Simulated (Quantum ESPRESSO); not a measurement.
## Habitual settings against a tight run: Li₅Sn₂ (P1, 7 atoms in the cell)

Self-consistent single point.

```yaml
crystal:
  lattice:
    - [2.35356, 1.35883, 6.54929]
    - [-2.35356, 1.35883, 6.54929]
    - [0.00000, -2.71765, 6.54929]
  atoms:
    - { symbol: Li, position: [0.54255, 0.48214, 0.49336] }
    - { symbol: Li, position: [0.34734, 0.34456, 0.37506] }
    - { symbol: Li, position: [0.63436, 0.65804, 0.63110] }
    - { symbol: Li, position: [0.21201, 0.22892, 0.21426] }
    - { symbol: Li, position: [0.79557, 0.80743, 0.76496] }
    - { symbol: Sn, position: [0.07023, 0.04146, 0.09466] }
    - { symbol: Sn, position: [0.89794, 0.93746, 0.92660] }
```

Method of the run: PBEsol, GBRV 1.5 ultrasoft (PBESOL) pseudopotentials (plane waves; Quantum ESPRESSO).

Base settings: ecutwfc = 40 Ry; ecutrho = 200 Ry; occupations = smearing; smearing = fd; degauss = 0.0073499 Ry; potentials = {Li: li_pbesol_v1.4.uspp.F.UPF, Sn: sn_pbesol_v1.4.uspp.F.UPF}; K_POINTS = automatic 5 5 5 0 0 0; conv_thr = 1e-10 Ry.

Tight run (finer mesh or higher cutoff; not a proven limit): ecutwfc: 40 Ry → 56 Ry; ecutrho: 200 Ry → 280 Ry; conv_thr: 1e-10 Ry → 7.3e-11 Ry; K_POINTS: automatic 5 5 5 0 0 0 → automatic 7 7 7 0 0 0. It gave Fermi level (on the code's own zero) 5.85 eV; pressure -0.54 GPa; largest force (vector length) 0.639 eV/Å.

Quick runs, as changes from the base:
- A: the base itself
- B: ecutwfc: 40 Ry → 24 Ry; ecutrho: 200 Ry → 120 Ry; smearing: fd → mp; degauss: 0.0073499 Ry → 0.0147 Ry; pseudopotentials: {Li: li_pbesol_v1.4.uspp.F.UPF, Sn: sn_pbesol_v1.4.uspp.F.UPF} → {Li: li_lda_v1.4.uspp.F.UPF, Sn: sn_lda_v1.4.uspp.F.UPF}; K_POINTS: automatic 5 5 5 0 0 0 → automatic 1 1 1 0 0 0 [LDA (PZ)]
- C: pseudopotentials: {Li: li_pbesol_v1.4.uspp.F.UPF, Sn: sn_pbesol_v1.4.uspp.F.UPF} → {Li: li_lda_v1.4.uspp.F.UPF, Sn: sn_lda_v1.4.uspp.F.UPF}; K_POINTS: automatic 5 5 5 0 0 0 → automatic 4 4 4 0 0 0 [LDA (PZ)]
- D: ecutwfc: 40 Ry → 24 Ry; ecutrho: 200 Ry → 120 Ry; conv_thr: 1e-10 Ry → 7.3e-06 Ry; K_POINTS: automatic 5 5 5 0 0 0 → automatic 3 3 3 1 1 1

Energies are extrapolated to zero smearing width, which holds to low order in the width alone (under cold and Methfessel-Paxton smearing the free energy itself is taken).

Dashes: energy of B, C, another energy zero; time of B, D, under 30 s.

† marks runs with another functional, U, potentials or spin treatment: their distance from the tight run is not a convergence error alone.

The count of work is k-points × plane waves × bands × iterations; it is no time. Core times come from one kind of shared machine and are given to one figure; runs under 30 s give none.

The starting cell comes from a database of computed structures (which also holds hypothetical and non-ambient phases and stackings), without a prior relaxation at this level. Its atoms were displaced at random from the sites of space group no. 166.

| run | energy less tight (meV/atom) | pressure less tight (GPa) | largest miss in a force vector (eV/Å) | count of work / tight | core time / tight (rough) |
|---|---|---|---|---|---|
| A | 39.7 | 0.44 | 0.013 | 0.24 | 0.2 |
| B† | – | -9.47 | 1.204 | 0.0022 | – |
| C† | – | -1.26 | 0.061 | 0.14 | 0.10 |
| D | 609.8 | -16.16 | 0.099 | 0.016 | – |

Among the runs at the tight run's level, the energy misses run from 39.7 to 609.8 meV/atom.

Left out of this page: 2 runs of the series outside the window shown, repeating another row's setting, or not comparable.
